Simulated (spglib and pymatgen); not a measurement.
A powder of Rb2NaHoF6 is tetragonal.

Simulated powder pattern, Cu Kα, λ = 1.54184 Å (kinematic, ideal powder, no thermal factors, no anomalous dispersion; the 18 strongest lines at most, above 1 %, up to 2θ = 90°):

```tsv
2θ (°)	I/Imax (%)
17.10	67
28.07	100
28.18	52
32.96	12
33.15	25
39.96	22
40.27	41
43.90	10
49.61	22
49.81	45
58.03	26
58.27	12
65.46	9.5
65.96	11
73.00	12
79.73	12
79.99	12
80.14	10
```

Problem. Assign Miller indices and find the cell.

Solution. Centring I, a = b = 6.334 Å, c = 9.024 Å, α = β = γ = 90.00°. Lines: 17.10° (101), 28.07° (112), 28.18° (200), 32.96° (103), 33.15° (121)+(211), 39.96° (004), 40.27° (220), 43.90° (123)+(213), 49.61° (204), 49.81° (132)+(312), 58.03° (224), 58.27° (400), 65.46° (116), 65.96° (420)+(240), 73.00° (404), 79.73° (136)+(316), 79.99° (424)+(244), 80.14° (512)+(152). The structure behind the pattern has space group I4/m (No. 87); the lines alone need not fix it.

Structure: Materials Project mp-15318, relaxed with DFT. Analysis: spglib and pymatgen, 0.01 Å.
